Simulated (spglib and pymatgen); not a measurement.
The cell below is in an arbitrary setting: basis, origin, orientation and order of atoms are not standard.

```
HfAu
1.0
    3.48386     3.48386     6.32052
    3.48386     0.00000     6.32052
    0.00000    -3.48386    -6.32052
Au Hf
2 2
Direct
  0.05106   0.97305   0.76121
  0.79392   0.73019   0.00407
  0.57091   0.45320   0.28106
  0.27407   0.25004   0.48422
```

Q: Determine the space group and list the independent atoms.

A: Tetragonal, point group 4/mmm, Pearson symbol tP4; the primitive cell holds 4 atoms. Sites, in one of the equivalent choices of origin:

Space group P4/nmm, origin choice 1 (No. 129); a = 3.484 Å, b = 3.484 Å, c = 6.321 Å, α = 90.00°, β = 90.00°, γ = 90.00°

```json
[
 {"atom": "Hf", "site": "2c", "symmetry": "4mm", "x": "0.5000", "y": "0.0000", "z": "0.1484"},
 {"atom": "Au", "site": "2c", "symmetry": "4mm", "x": "0.0000", "y": "0.5000", "z": "0.3714"}
]
```

The structure is the DFT-relaxed one (GGA, GGA+U or r2SCAN) of Materials Project entry mp-1007755. By spglib and pymatgen, symprec 0.01 Å.
